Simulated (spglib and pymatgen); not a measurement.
**SmAlO3: one structure**

```
SmAlO3
1.0
    5.28320     0.00000     0.00000
    0.00000     7.46953     0.00000
    0.00000     0.00000     5.28135
Sm Al O
4 4 12
Direct
  0.97201   0.75000   0.00684
  0.02799   0.25000   0.99316
  0.52799   0.25000   0.50684
  0.47201   0.75000   0.49316
  0.50000   0.50000   0.00000
  0.00000   0.50000   0.50000
  0.00000   0.00000   0.50000
  0.50000   0.00000   0.00000
  0.27715   0.46462   0.72350
  0.72285   0.53538   0.27650
  0.22285   0.53538   0.22350
  0.77715   0.46462   0.77650
  0.77715   0.03538   0.77650
  0.22285   0.96462   0.22350
  0.72285   0.96462   0.27650
  0.27715   0.03538   0.72350
  0.49034   0.25000   0.06631
  0.50966   0.75000   0.93369
  0.00966   0.75000   0.56631
  0.99034   0.25000   0.43369
```

### Question
Compute the reciprocal basis b1, b2, b3 (a_i·b_j = 2π δ_ij).

### Answer
rows in 1/Å:
```
1.1893  0.0000  0.0000
0.0000  0.8412  0.0000
0.0000  0.0000  1.1897
```

Zone volume 1.190 Å⁻³.

### Question
How many irreducible k-points remain of a Γ-centred 6×6×6 mesh, with time reversal?

### Answer
64 of 216.

Structure: Materials Project mp-7405, relaxed with DFT. Worked out with spglib and pymatgen to 0.01 Å.
